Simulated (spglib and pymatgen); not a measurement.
LiCeGe₂: a form to analyse

```cif
data_Ce4Ge8Li4
_chemical_formula_sum 'Li4 Ce4 Ge8'
_space_group_name_H-M_alt 'Pnma'
_space_group_IT_number 62
_space_group_name_Hall '-P 2ac 2n'
_cell_length_a 7.85339
_cell_length_b 3.97346
_cell_length_c 10.71230
_cell_angle_alpha 90.000
_cell_angle_beta 90.000
_cell_angle_gamma 90.000
loop_
_space_group_symop_operation_xyz
  'x, y, z'
  '-x, -y, -z'
  '-x+1/2, -y, z+1/2'
  'x+1/2, y, -z+1/2'
  'x+1/2, -y+1/2, -z+1/2'
  '-x+1/2, y+1/2, z+1/2'
  '-x, y+1/2, -z'
  'x, -y+1/2, z'
loop_
_atom_site_label
_atom_site_type_symbol
_atom_site_symmetry_multiplicity
_atom_site_Wyckoff_symbol
_atom_site_fract_x
_atom_site_fract_y
_atom_site_fract_z
_atom_site_occupancy
Li1 Li 4 c 0.49218 0.25000 0.10852 1
Ce1 Ce 4 c 0.13523 0.25000 0.86781 1
Ge1 Ge 4 c 0.16009 0.25000 0.18668 1
Ge2 Ge 4 c 0.22307 0.25000 0.56942 1
```

Question: List the strongest reflections for Ag Kα radiation (λ = 0.560885 Å).

Answer: Simulated powder pattern, Ag Kα, λ = 0.560885 Å (kinematic, ideal powder, no thermal factors, no anomalous dispersion; the 30 strongest lines at most, above 1 %, up to 2θ = 30°):

| 2θ (°) | d (Å) | I/Imax (%) | hkl |
|---|---|---|---|
| 5.08 | 6.334 | 48 | (101) |
| 8.19 | 3.927 | 30 | (200) |
| 8.63 | 3.725 | 14 | (011) |
| 9.90 | 3.251 | 34 | (103) |
| 10.89 | 2.956 | 14 | (112) |
| 11.53 | 2.793 | 100 | (210) |
| 12.02 | 2.678 | 20 | (004) |
| 12.12 | 2.656 | 54 | (013) |
| 12.19 | 2.642 | 29 | (203) |
| 12.80 | 2.516 | 75 | (113) |
| 13.70 | 2.352 | 17 | (302) |
| 14.65 | 2.200 | 19 | (213) |
| 15.05 | 2.142 | 25 | (311) |
| 15.27 | 2.111 | 27 | (303) |
| 16.23 | 1.987 | 33 | (020) |
| 16.68 | 1.933 | 28 | (214) |
| 18.34 | 1.760 | 11 | (410) |
| 18.54 | 1.741 | 17 | (106) |
| 19.05 | 1.695 | 12 | (123) |
| 20.26 | 1.595 | 13 | (116) |
| 20.35 | 1.588 | 14 | (223) |
| 21.30 | 1.518 | 10 | (322) |
| 22.35 | 1.447 | 15 | (511)+(405) |
| 22.35 | 1.447 | 18 | (323) |
| 23.03 | 1.405 | 12 | (117) |
| 23.40 | 1.383 | 16 | (316) |
| 23.80 | 1.360 | 10 | (415) |
| 23.94 | 1.352 | 11 | (513) |
| 24.74 | 1.309 | 15 | (126) |
| 25.82 | 1.255 | 10 | (230) |

Coordinates from mp-20428 of the Materials Project (computed, not measured). Analysis: spglib and pymatgen, 0.01 Å.
